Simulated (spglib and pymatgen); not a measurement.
Simulated powder pattern, Cu Kα1, λ = 1.54056 Å (kinematic, ideal powder, no thermal factors, no anomalous dispersion; the 14 strongest lines at most, above 1 %, up to 2θ = 90°):

| 2θ (°) | I/Imax (%) |
|---|---|
| 20.93 | 19 |
| 25.71 | 100 |
| 33.38 | 81 |
| 39.73 | 35 |
| 42.60 | 14 |
| 45.33 | 15 |
| 47.93 | 27 |
| 50.42 | 13 |
| 55.17 | 52 |
| 63.95 | 13 |
| 68.09 | 22 |
| 79.91 | 9.5 |
| 83.73 | 18 |
| 85.63 | 10 |

Problem. Pick the candidate that matches the pattern.
(A) Ce2SeF4, R-3m, hexagonal axes (No. 166), a = b = 4.1378 Å, c = 22.9950 Å, α = β = 90.00°, γ = 120.00°
(B) Hg3(SeF)2, I2₁3 (No. 199), a = b = c = 8.4816 Å, α = β = γ = 90.00°
(C) HgPd5Se, P4/mmm (No. 123), a = b = 4.0464 Å, c = 7.1256 Å, α = β = γ = 90.00°
(D) CsHgF3, Pm-3m (No. 221), a = b = c = 4.5954 Å, α = β = γ = 90.00°

Solution. B, Hg3(SeF)2, I2₁3 (No. 199), a = b = c = 8.4816 Å, α = β = γ = 90.00°

Other candidates: CsHgF3, DFT-relaxed, Materials Project mp-561947; Ce2SeF4, DFT-relaxed, Materials Project mp-27617; HgPd5Se, DFT-relaxed, Materials Project mp-1077944.

Structure: Materials Project mp-1212164, relaxed with DFT. Analysis: spglib and pymatgen, 0.01 Å.
